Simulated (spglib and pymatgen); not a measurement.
**TiNiAs: a form to analyse**

An unreduced description of a crystal follows.

```cif
data_As4Ni4Ti4
_chemical_formula_sum 'As4 Ni4 Ti4'
_space_group_name_H-M_alt 'P 1'
_space_group_IT_number 1
_cell_length_a 7.29264
_cell_length_b 8.06071
_cell_length_c 3.75052
_cell_angle_alpha 117.729
_cell_angle_beta 120.950
_cell_angle_gamma 76.155
loop_
_space_group_symop_operation_xyz
  'x, y, z'
loop_
_atom_site_label
_atom_site_type_symbol
_atom_site_fract_x
_atom_site_fract_y
_atom_site_fract_z
_atom_site_occupancy
As1 As 0.82895 0.67952 0.49231 1
As2 As 0.32895 0.42338 0.73617 1
As3 As 0.29973 0.92338 0.70695 1
As4 As 0.79973 0.17952 0.46309 1
Ni1 Ni 0.21066 0.73949 0.93399 1
Ni2 Ni 0.41802 0.23949 0.14135 1
Ni3 Ni 0.71066 0.36341 0.05791 1
Ni4 Ni 0.91802 0.86341 0.26527 1
Ti1 Ti 0.09066 0.12235 0.19685 1
Ti2 Ti 0.03802 0.48055 0.00241 1
Ti3 Ti 0.53802 0.62235 0.64421 1
Ti4 Ti 0.59066 0.98055 0.55505 1
```

### Question
Reduce this cell to its standard setting and name the space group.

### Answer
Orthorhombic, point group mmm, Pearson symbol oP12; the primitive cell holds 12 atoms. Sites, in one of the equivalent choices of origin:

Space group Pnma (No. 62); a = 6.2543 Å, b = 3.7505 Å, c = 7.1350 Å, α = 90.00°, β = 90.00°, γ = 90.00°

```csv
atom,site,symmetry,x,y,z
Ti,4c,.m.,0.0263,0.2500,0.3209
Ni,4c,.m.,0.1463,0.2500,0.9380
As,4c,.m.,0.2354,0.7500,0.1219
```

The structure is the DFT-relaxed one (GGA, GGA+U or r2SCAN) of Materials Project entry mp-1102086. (spglib and pymatgen; tolerance 0.01 Å.)
